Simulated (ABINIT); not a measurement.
ABINIT 10.0.3, DFT, PBE, plane waves, JTH v2.0 PBE PAW: fcc Al, atoms displaced, 4 atoms. Basis and mesh were picked for this test and aren't claimed converged.

```text
pseudos "Al.GGA_PBE-JTH.xml"
acell 3*1.0 Angstrom
rprim
   4.0500000000    0.0000000000    0.0000000000
   0.0000000000    4.0500000000    0.0000000000
   0.0000000000    0.0000000000    4.0500000000
natom 4
ntypat 1
znucl 13
typat
1 1 1 1
xred
   0.0039980000    0.0088950000    0.0040500000
   0.0210920000    0.5041090000    0.4943260000
   0.4838630000    0.9977580000    0.4953860000
   0.5032340000    0.4969760000    0.0074990000
ecut 15.0
pawecutdg 30.0
pawovlp -1
nband 16
ngkpt 8 8 8
nshiftk 1
shiftk 0 0 0
nstep 100
tolvrs 1e-09
chkprim 0
chksymtnons 0
chksymbreak 0
occopt 3
tsmear 0.005
prtwf 0
prtden 0
prteig 0
prtebands 0
timopt -2
paral_kgb 1
np_spkpt 16
npband 1
npfft 1
bandpp 16
wfoptalg 114
```

The program reports k-points after symmetry: 260, bands: 16, symmetry operations: 1.

It runs on a single node (Intel Xeon 6 (Granite Rapids), 96 cores on 1 socket, 2 hardware threads a core, 3 L3 cache groups, 3 NUMA nodes).

Each time is the median wall time of two to five repeats, run one at a time on the otherwise empty machine; start-up is included. Processes are pinned to neighbouring cores unless said otherwise. The times hold for this build (conda-forge: MPICH, OpenBLAS, FFTW3, no OpenMP, no ScaLAPACK). Scratch files lie in a memory file system.

Started as
```bash
OMP_NUM_THREADS=1 mpirun -np 16 abinit run.abi
```
(16 ranks, np_spkpt = 16) it takes 8.1 s and 7 SCF iterations.

Question: How long does it take after this change: 4 ranks, np_spkpt = 4?

Answer: About 28 s (2 runs within 1 %): 3.4× as long, on 4 cores in place of 16, so 0.86× the core-time. The largest move is in FFTs of H·ψ (fourwf%getghc): 3.3 s to 13 s. As resolved by the program: np_spkpt 16 against 4. Change in the result: energy under 0.001 meV/atom, forces (largest component) under 0.001 meV/Å, pressure equal as printed.
